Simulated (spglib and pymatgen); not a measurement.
Space group P4/mbm (No. 127); a = b = 7.834 Å, c = 3.808 Å, α = β = γ = 90.00°

```
atom  site  symmetry       x       y       z
----  ----  --------  ------  ------  ------
Ce      4h      m.2m  0.3282  0.1718  0.5000
In      2a     4/m..  0.0000  0.0000  0.0000
Pt      4g      m.2m  0.1320  0.3680  0.0000
```

Question: Compute the powder pattern for Fe Kα radiation (λ = 1.93735 Å).

Answer: Simulated powder pattern, Fe Kα, λ = 1.93735 Å (kinematic, ideal powder, no thermal factors, no anomalous dispersion; the 30 strongest lines at most, above 1 %, up to 2θ = 90°):

```
2θ (°)  I/Imax (%)    hkl
------  ----------  -----
20.14           10  (110)
28.64          1.5  (200)
29.47          8.0  (001)
32.10          3.4  (210)
40.94          5.4  (220)
41.56           14  (201)
44.14          100  (211)
46.04           39  (310)
52.96          8.5  (320)
55.61          8.7  (311)
59.29          6.5  (400)
61.16           13  (002)
61.31          2.4  (410)
61.77          7.7  (321)
63.29          6.1  (330)
65.09          1.1  (112)
67.15          2.8  (420)
67.59          1.8  (401)
69.47          8.6  (411)
76.25          1.8  (222)
78.18          1.4  (510)
79.83           17  (312)
85.13          4.9  (322)
85.67          8.1  (511)
88.78          4.8  (440)
```

Structure: Materials Project mp-20357, relaxed with DFT. Worked out with spglib and pymatgen to 0.01 Å.
